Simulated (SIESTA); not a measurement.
SIESTA 5.4.2, DFT, PBE, numerical atomic orbitals DZP, PseudoDojo PBE standard norm-conserving (rewritten from UPF to PSML): ZnCu2SnS4, supercell, atoms displaced (from the phase in space group 82, mp-1079541) (S4Cu2ZnSn), 8 atoms, spin-polarised from a ferromagnetic start (1 μB on Cu), ending non-magnetic. Basis and mesh were picked for this test and aren't claimed converged.

```
Property                                                        Value
----------------------------  ---------------------------------------
cell                          6.63, 6.63, 6.63 Å; 131.8, 131.8, 70.5°
distance to the nearest atom                           2.25 to 2.39 Å
task                                                              scf
k mesh                                                          4×4×6
PAO.BasisSize                                                     DZP
PAO.EnergyShift                                               0.01 Ry
MeshCutoff                                                     300 Ry
ElectronicTemperature                                           300 K
MaxSCFIterations                                                  200
SCF.DM.Tolerance                                               0.0001
Spin                                                        polarized
Diag.ParallelOverK                                               true
SolutionMethod                                       diagon (default)
Diag.Algorithm                           Divide-and-Conquer (default)
SCF.H.Tolerance                                    0.001 eV (default)
SCF.Mixer.Variant                                    stable (default)
k-points (for each spin)                                           60
basis orbitals                                                    127
electrons                                                          96
real-space mesh                                              60×60×48
```

Settings of this run: SCF.Mixer.Method = Pulay, SCF.Mixer.Weight = 0.01, SCF.Mixer.History = 6, SCF.Mix = Hamiltonian, SCF.Mix.First = true, SCF.Mix.Spin = all; 2 ranks.

```tsv
iteration	FreeEng (eV)	dDmax	dHmax (eV)
1	-18882.727758	0.763886	7.083883
2	-19036.557766	0.302098	86.313774
3	-19308.328902	0.593348	36.444432
4	-19337.390387	0.454983	16.344245
5	-19334.394631	0.096328	18.430831
6	-19327.048418	0.196914	26.324752
7	-19344.667335	0.242137	8.184104
8	-19303.351564	0.624075	38.767767
9	-19344.721345	0.535268	8.220763
10	-19314.714094	0.426682	33.452137
11	-19345.992757	0.508354	4.015885
12	-19346.077052	0.076140	4.073341
13	-19346.289570	0.056055	3.114338
14	-19346.385049	0.005058	2.567347
…	…	…	…
20	-19346.572569	0.009703	0.644741
21	-19346.342420	0.020137	2.833660
22	-19346.450198	0.012414	2.677647
23	-19346.588613	0.024477	0.327835
24	-19346.590433	0.001790	0.051118
25	-19346.590447	0.000299	0.068925
26	-19346.590216	0.002566	0.198682
27	-19346.590916	0.001133	0.038205
…	…	…	…
31	-19346.591556	0.000627	0.018002
32	-19346.591561	0.000146	0.003259
33	-19346.591562	0.000010	0.003260
34	-19346.591566	0.000206	0.003114
35	-19346.591567	0.000053	0.003274
36	-19346.591568	0.000041	0.003322
37	-19346.591570	0.000126	0.000992
38	-19346.591570	0.000002	0.000976
```

It converged after 38 SCF iterations.

### Question
The cycle is slow. Which setting should be changed?

### Answer
One answer among several that fit: SCF.Mixer.Weight = 0.35 (13 SCF iterations) or SCF.Mixer.Weight = 0.25 (14 SCF iterations) or SCF.Mixer.Weight = 0.5 (15 SCF iterations) or SCF.Mixer.Weight = 0.8 (16 SCF iterations), all else kept. The other changes of this size gave: SCF.Mixer.Weight = 0.05 (21). The first change moves the result by: energy equal as printed, forces (largest component) 0.081 meV/Å, pressure under 0.001 GPa, site moments under 0.001 μB. Counts are of single runs.
